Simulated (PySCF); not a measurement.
Gas-phase reaction: SiH2(NH2)2 + Si2N + 3 H → 3 HSiNH2

Method: PySCF energies plus ideal-gas RRHO corrections (1 bar). † marks an energy on the PBE0/def2-TZVP geometry and frequencies; other levels use their own. 6-31G* has spherical d functions here. Open shells (unrestricted): Si2N (multiplicity 2, electronic degeneracy 4), H (multiplicity 2); the rest are closed-shell singlets. Spin-orbit splitting is ignored; it lowers the true energy and changes the entropy of Si2N. B3LYP is the form with VWN-RPA correlation. No R ln 2 is added for the mirror-image form of SiH2(NH2)2. SiH2(NH2)2, HSiNH2: computed as isolated molecules; such fragments, hydroxides, amides, oligomers or adducts are transient or little studied in the gas. The harmonic model lacks anharmonicity and excited electronic states, which grow with temperature; levels with a mode under 35 cm⁻¹ are left out. Internal rotation in SiH2(NH2)2, HSiNH2 is treated as a harmonic vibration of one conformer, which makes the entropy rough.

```
level               ΔE electronic, kJ  ΔH°(298 K), kJ  ΔS°(298 K), J/K  ΔG°(800 K), kJ
------------------  -----------------  --------------  ---------------  --------------
B3LYP/6-31G*                     -629            -574             -152            -439
B3LYP/def2-TZVP†                 -625            -569             -157            -430
M06-2X/def2-TZVP†                -605            -549             -157            -410
PBE/def2-TZVP†                   -595            -540             -157            -400
ωB97M-V/def2-TZVP†               -633            -578             -157            -438
```
ΔH° is lowest at ωB97M-V/def2-TZVP† and highest at PBE/def2-TZVP†. No reference value is set beside these.
